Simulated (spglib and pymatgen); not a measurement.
# Yb(MnGe)6 structure problem

```yaml
crystal:
  lattice:
    - [5.18657, 0.00000, 0.00000]
    - [-2.59328, 4.49170, 0.00000]
    - [0.00000, 0.00000, 8.13188]
  atoms:
    - { symbol: Yb, position: [0.00000, 0.00000, 0.00000] }
    - { symbol: Mn, position: [0.50000, 0.50000, 0.74928] }
    - { symbol: Mn, position: [0.50000, 0.50000, 0.25072] }
    - { symbol: Mn, position: [0.00000, 0.50000, 0.74928] }
    - { symbol: Mn, position: [0.00000, 0.50000, 0.25072] }
    - { symbol: Mn, position: [0.50000, 0.00000, 0.74928] }
    - { symbol: Mn, position: [0.50000, 0.00000, 0.25072] }
    - { symbol: Ge, position: [0.66667, 0.33333, 0.00000] }
    - { symbol: Ge, position: [0.33333, 0.66667, 0.00000] }
    - { symbol: Ge, position: [0.66667, 0.33333, 0.50000] }
    - { symbol: Ge, position: [0.33333, 0.66667, 0.50000] }
    - { symbol: Ge, position: [0.00000, 0.00000, 0.65903] }
    - { symbol: Ge, position: [0.00000, 0.00000, 0.34097] }
```

### Question
Give the reciprocal lattice vectors (with 2π) and the volume of the Brillouin zone.

### Answer
rows in 1/Å:
```
1.2114  0.6994  0.0000
0.0000  1.3988  0.0000
0.0000  0.0000  0.7727
```

Zone volume 1.309 Å⁻³.

### Question
How many irreducible k-points remain of a Γ-centred 5×5×3 mesh, with time reversal?

### Answer
10 of 75.

Coordinates from mp-1104772 of the Materials Project (computed, not measured). Analysis: spglib and pymatgen, 0.01 Å.
